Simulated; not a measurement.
Input and output of a self-consistent single point for Sr2IrO4 (P1, 28 atoms in the cell) (unnamed code)

Level of theory: PBEsol, default PAW files made with PBE (plane waves; the unnamed code).

This input was run:

Input for the unnamed code:
```yaml
# Sr2IrO4
crystal:
  lattice:
    - [-2.73254000, 2.73254000, 12.97914500]
    - [2.73254000, -2.73254000, 12.97914500]
    - [2.73254000, 2.73254000, -12.97914500]
  atoms:
    - { symbol: Sr, position: [0.92309600, 0.43077200, 0.50117900] }
    - { symbol: Sr, position: [0.17551500, 0.17522900, -0.00202000] }
    - { symbol: Sr, position: [0.33311000, 0.33417300, 0.01752000] }
    - { symbol: Sr, position: [0.07260600, 0.57620300, 0.49931600] }
    - { symbol: Sr, position: [0.83494000, 0.84019700, 0.01864800] }
    - { symbol: Sr, position: [0.56932600, 0.07546400, 0.49688500] }
    - { symbol: Sr, position: [0.41787300, 0.91428200, 0.47766700] }
    - { symbol: Sr, position: [0.67779500, 0.67672200, 0.00389000] }
    - { symbol: Ir, position: [0.25901500, 0.74987100, 0.50857700] }
    - { symbol: Ir, position: [0.51021600, 0.49465100, 0.00368700] }
    - { symbol: Ir, position: [0.00226500, 0.00235700, 0.00563700] }
    - { symbol: Ir, position: [0.75774700, 0.25323400, 0.51070700] }
    - { symbol: O, position: [0.57714200, 0.57633800, -0.00819900] }
    - { symbol: O, position: [0.34063000, 0.82633300, 0.50717500] }
    - { symbol: O, position: [0.66517400, 0.16467900, 0.48998600] }
    - { symbol: O, position: [0.91396600, 0.92289500, -0.00107000] }
    - { symbol: O, position: [0.16896000, 0.66825700, 0.49587700] }
    - { symbol: O, position: [0.40137900, 0.42188600, -0.01857500] }
    - { symbol: O, position: [0.07978400, 0.08392500, -0.00012700] }
    - { symbol: O, position: [0.83426900, 0.32640200, 0.50354800] }
    - { symbol: O, position: [0.93777900, 0.56530100, 0.00505600] }
    - { symbol: O, position: [0.30732500, 0.80003500, 0.10934300] }
    - { symbol: O, position: [0.55154900, 0.93532300, -0.01355900] }
    - { symbol: O, position: [0.69740800, 0.19025000, 0.89006000] }
    - { symbol: O, position: [0.79303000, 0.69893300, 0.49551400] }
    - { symbol: O, position: [0.44993800, 0.44512600, 0.39654400] }
    - { symbol: O, position: [0.19464400, 0.30002800, 0.49809200] }
    - { symbol: O, position: [0.05351800, 0.05113300, 0.60864200] }
basis:
  ecutwfc: 30.9 Ry
kpoints:
  mp_grid: { grid: [3, 3, 4] }
hamiltonian:
  xc: pbesol
  pseudopotentials: { kind: paw }
scf:
  occupations: { method: gaussian, width: 0.02 Ry }
output:
  forces: true
  eigenvalues: true
  stress: true
```

The program printed (abridged):

```
WARN dft: RAYON_NUM_THREADS=1 ignored (pool sized by the plan → 1); use --threads N
basis.fft_grid_basis auto: the FFT boxes are laid along the combinations [[1, 0, 1], [0, 1, 1], [0, 0, 1]] of the cell's own vectors, 5.465, 5.465 and 13.542 Å …
Pseudopotentials: kind: paw
Pseudopotential: Sr, paw, valence charge 10
Pseudopotential: Ir, paw, valence charge 17
Pseudopotential: O, paw, valence charge 6
Crystal: 28 atoms, lattice volume = 387.649 Å³
Basis set: ecut = 420.4159175005146 eV, 7555 PW (Γ), FFT grids on a1+a3, a2+a3, a3, exchange–correlation on 80×80×192 points (8 copies of the dense FFT grid, shifted against one another)
Bands: 150, of which v1, the nominal top of the filled ones, is band 122 counted from 1 (121 counted from 0)
Symmetry: 1 space group operations
Space group: P1 (ITA 1), of the structure as read, at distance tolerance 7.3e-5 Å
k-points: 19 of 36 (time reversal used)
PAW frozen core: Sr, regenerated for the run's functional, and the local potential with it
PAW frozen core: Ir, regenerated for the run's functional, and the local potential with it
PAW frozen core: O, regenerated for the run's functional, and the local potential with it
Initial density: superposition of atomic densities (neutral atoms: chi_scale 0, normalization atom), corrected by the library's trained network
Initial wavefunctions: pseudopotential atomic-orbital guess
Eigensolver: davidson
Functional: x = pbesol(κ = 0.804, μ = 0.12345679012345678), c = pbesol(β = 0.046)
SCF iter   1: F=—  HF=-84123.994441 eV  |F-HF|=—  |Δ(HF+E_count)|=         —  Δρ=1.88e-2  dr2=1.04e0  ethr=1.77e-3  ⟨swp⟩=9.4  Hψ=13935  notcnv=0
all-band conjugate gradients solve this SCF's bands
preconditioner: auto → LDOS
SCF iter   2: F=—  HF=-84123.915433 eV  |F-HF|=—  |Δ(HF+E_count)|=   7.90e-2  Δρ=1.56e-2  dr2=6.62e-1  ethr=4.27e-4  ⟨swp⟩=2.0  Hψ=5265  notcnv=0  defer=197
SCF iter   3: F=—  HF=-84123.757722 eV  |F-HF|=—  |Δ(HF+E_count)|=   1.58e-1  Δρ=3.51e-3  dr2=4.98e-2  ethr=2.71e-4  ⟨swp⟩=2.0  Hψ=4260  notcnv=0  defer=197
SCF iter   4: F=—  HF=-84123.750471 eV  |F-HF|=—  |Δ(HF+E_count)|=   7.25e-3  Δρ=1.92e-3  dr2=1.60e-2  ethr=2.04e-5  ⟨swp⟩=2.0  Hψ=4091  notcnv=0  defer=192
SCF iter   5: F=—  HF=-84123.747596 eV  |F-HF|=—  |Δ(HF+E_count)|=   2.87e-3  Δρ=7.88e-4  dr2=3.08e-3  ethr=6.56e-6  ⟨swp⟩=2.0  Hψ=3535  notcnv=0  defer=192
SCF iter   6: F=—  HF=-84123.747006 eV  |F-HF|=—  |Δ(HF+E_count)|=   5.90e-4  Δρ=2.33e-4  dr2=2.31e-4  ethr=1.26e-6  ⟨swp⟩=2.0  Hψ=3569  notcnv=0  defer=192
SCF iter   7: F=—  HF=-84123.746968 eV  |F-HF|=—  |Δ(HF+E_count)|=   3.76e-5  Δρ=1.41e-4  dr2=7.85e-5  ethr=9.48e-8  ⟨swp⟩=2.0  Hψ=4168  notcnv=0  defer=192
SCF iter   8: F=—  HF=-84123.747209 eV  |F-HF|=—  |Δ(HF+E_count)|=   2.41e-4  Δρ=4.44e-5  dr2=9.59e-6  ethr=3.22e-8  ⟨swp⟩=2.0  Hψ=4425  notcnv=0
SCF iter   9: F=—  HF=-84123.747208 eV  |F-HF|=—  |Δ(HF+E_count)|=   1.11e-6  Δρ=2.33e-5  dr2=2.43e-6  ethr=3.93e-9  ⟨swp⟩=2.1  Hψ=3953  notcnv=0
SCF iter  10: F=—  HF=-84123.747207 eV  |F-HF|=—  |Δ(HF+E_count)|=   3.55e-7  Δρ=9.87e-6  dr2=5.24e-7  ethr=9.95e-10  ⟨swp⟩=2.0  Hψ=3988  notcnv=0
SCF iter  11: F=-84123.747207 eV  HF=-84123.747207 eV  |F-HF|=6.41e-8  |Δ(HF+E_count)|=   5.56e-8  Δρ=3.76e-6  dr2=7.27e-8  ethr=4.10e-11  ⟨swp⟩=11.4  Hψ=15896  notcnv=0
SCF 1 converged in 11 iterations: F = -84123.747207 eV  dr2 = 7.27e-8
SCF converged after 11 iterations
Free energy (F): -84123.747207 eV
Harris-Foulkes:  -84123.747207 eV  (|F-HF|=6.41e-8)
Internal energy: -84123.237447 eV  (E = F + TS)
E sigma→0 (E₀):  -84123.492327 eV
Entropy (-TS):   -0.509760 eV (-18.206 meV/atom)
Fermi energy:    11.539556 eV
--- Per-component energies (eV) ---
  E_band       = -1469.361800
  E_kinetic    = 7254.825390
  E_local      = -19772.035646  (includes V_loc(G=0)·N_el)
  E_nonlocal   = 2706.042893
  E_hartree    = 7085.208657
  E_xc         = -3609.392864
  E_vxc        = -3993.141934  (∫ρ·V_xc dr)
  E_paw        = -59943.722321  (= ΣΔE_a)
  E_vpaw       = -1835.514299  (= ΣTr[D̂ρ^β])
  E_aug_tail   = 0.039208  (compensation charges beyond the density's cutoff)
  E_ewald      = -17846.903290
  E_core_change = 2.700525  (= ΣΔE_core)
  E_smearing   = -0.509760  (= −TS)
  E_closure    = -0.000000  (closes the sum)
  Σ components = -84123.747207   (vs F -84123.747207, Δ=0.00e0)
--- Forces (eV/Å), atoms counted from 1 ---
  atom   1  Sr    -0.12071692     0.18267302    -0.20337657
  atom   2  Sr     0.09893109     0.13598299    -0.29925064
  atom   3  Sr    -0.26649025    -0.17593501    -0.13188336
  atom   4  Sr     0.00727110     0.11105944    -0.02511260
  atom   5  Sr    -0.08991918    -0.02763094    -0.85806224
  atom   6  Sr    -0.04555986     0.04900291     0.21814545
   [... 17 lines left out ...]
  atom  24  O     -0.12010587    -0.08376782     0.08157010
  atom  25  O      0.33564599     1.09013371     0.23701686
  atom  26  O     -0.23881606    -0.05024764     0.15947540
  atom  27  O      0.48007500     0.41234859     0.35964002
  atom  28  O     -0.06803995     0.51907524     0.48486477
  max |Σ_I F_I| component: 1.96e-4 eV/Å
--- Stress (GPa, compression-positive) ---
       -1.756982       0.100611      -0.197343
        0.100612      -1.058078      -0.488283
       -0.197343      -0.488283      -3.067902
  P = ⅓ Tr σ = -1.9610 GPa (-19.610 kbar)
  The stress holds the Pulay correction. Without it, at fixed plane waves, as pw.x and ABINIT print it: P = -2.4904 GPa
--- Band table (eV; the first three rows and the last of 19) ---
  k-point 0: bands = ["-81.7489", "-81.6991", "-81.6551", "-81.6276", "-38.6694", "-38.6135", "-38.5927", "-38.5648", "-38.5606", "-38.5517", "-38.5362", "-38.5156", "-38.4959", "-38.4937", "-38.4693", "-38.4323", "-22.4745", "-22.4609", "-22.3905", [...]
  k-point 1: bands = ["-81.7489", "-81.6991", "-81.6551", "-81.6276", "-38.6693", "-38.6130", "-38.5926", "-38.5648", "-38.5605", "-38.5517", "-38.5369", "-38.5156", "-38.4958", "-38.4937", "-38.4696", "-38.4323", "-22.4672", "-22.4566", "-22.3874", [...]
  k-point 2: bands = ["-81.7489", "-81.6991", "-81.6551", "-81.6276", "-38.6695", "-38.6137", "-38.5927", "-38.5648", "-38.5606", "-38.5517", "-38.5364", "-38.5156", "-38.4958", "-38.4937", "-38.4693", "-38.4322", "-22.4628", "-22.4542", "-22.3845", [...]
  k-point 18: bands = ["-81.7489", "-81.6991", "-81.6551", "-81.6276", "-38.6692", "-38.6130", "-38.5921", "-38.5647", "-38.5600", "-38.5524", "-38.5369", "-38.5155", "-38.4964", "-38.4937", "-38.4696", "-38.4323", "-22.4667", "-22.4560", [...]
```

The run converged in 11 iterations.

The starting cell comes from a database of computed structures (which also holds hypothetical and non-ambient phases and stackings), without a prior relaxation at this level. Its atoms were displaced at random from the sites of space group no. 142. Spin-orbit coupling is off. Spin polarisation is off. Forces in this geometry exceed 1 eV/Å. The unnamed code's pressure includes its estimate of the finite-basis (Pulay) stress. Without the estimate this run gives -2.49 GPa.

Cost on one core of a shared machine: roughly 70 s.
